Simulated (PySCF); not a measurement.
Gas-phase reaction: O2 + 4 H = 2 H2O

Energies from PySCF (xtb for GFN2), thermal terms from the rigid-rotor harmonic-oscillator model, ideal gas at 1 bar. Table values come from the NASA 1993 polynomials. † marks an energy on the PBE0/def2-TZVP geometry and frequencies; other levels use their own. MP2 freezes the core. 6-31G* has spherical d functions here. Open shells (unrestricted): O2 (multiplicity 3), H (multiplicity 2); the rest are closed-shell singlets. GFN2 has no spin-polarisation term. For this reaction the table lies outside the span of B3LYP, CCSD(T), M06-2X, MP2, PBE0, r2SCAN, ωB97M-V, ωB97X-V in their largest bases here; which side is off was not settled. MP2 isn't extrapolated to the basis-set limit; its ΔH°(298 K) is -1207.0 kJ in def2-SVP and -1312.0 kJ in def2-TZVPP. The harmonic model lacks anharmonicity and excited electronic states, which grow with temperature; levels with a mode under 35 cm⁻¹ are left out.

ΔH° and ΔS° at 298 K: table -1356 kJ, -286 J/K; GFN2-xTB -1658 kJ, -287 J/K; HF/6-31G* -983 kJ, -287 J/K; MP2/def2-TZVPP† -1312 kJ, -286 J/K.

Q: With the heat capacities included, give log10 K at 800, 1200, 1400, 1800, 2000 K for each.

A: 
```tsv
T (K)	table	GFN2-xTB	HF/6-31G*	MP2/def2-TZVPP†
800	72.7	92.5	48.4	69.9
1200	42.6	55.8	26.4	40.7
1400	33.9	45.2	20.0	32.3
1800	22.3	31.1	11.5	21.0
2000	18.2	26.1	8.4	17.1
```
Ten kJ in ΔG° is worth 0.65 decades in K at 800 K and 0.26 at 2000 K. Holding ΔH° and ΔS° at their 298 K values would give 20.4 (table), 28.3 (GFN2-xTB), 10.7 (HF/6-31G*) at 2000 K.
